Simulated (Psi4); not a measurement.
Intermolecular potential of CH4S ··· Na+ (SMILES CS and [Na+]) (charge +1). Monomers: optimised at B3LYP-D3(BJ) (def2-TZVP), held rigid. Orientation: lowest of the rigid-body minima from ten starts at GFN2-xTB (searched outside a hard wall at short contacts). The monomers approach along the line of their centres of mass (distance R); nothing else relaxes. The shortest distances reach bonding range, where SAPT0 and rigid monomers are unreliable.

Level of theory: SAPT0/jun-cc-pVDZ, all electrons correlated (Psi4).

Components in kJ/mol:

```csv
R / Å,electrostatics,exchange,induction,dispersion,total
2.96,-83.10,47.68,-36.38,-0.37,-72.16
3.15,-66.73,25.35,-32.92,-0.27,-74.56
3.32,-56.33,14.24,-29.57,-0.21,-71.87
3.55,-46.35,6.45,-24.91,-0.15,-64.96
3.72,-40.92,3.59,-21.59,-0.11,-59.03
3.93,-35.63,1.75,-17.82,-0.08,-51.78
4.25,-29.48,0.61,-13.03,-0.05,-41.95
4.52,-25.45,0.26,-9.93,-0.03,-35.14
5.06,-19.38,0.05,-5.83,-0.01,-25.17
5.76,-14.17,0.01,-3.14,-0.01,-17.30
6.75,-9.74,0.00,-1.54,0.00,-11.28
8.07,-6.47,0.00,-0.72,0.00,-7.19
```
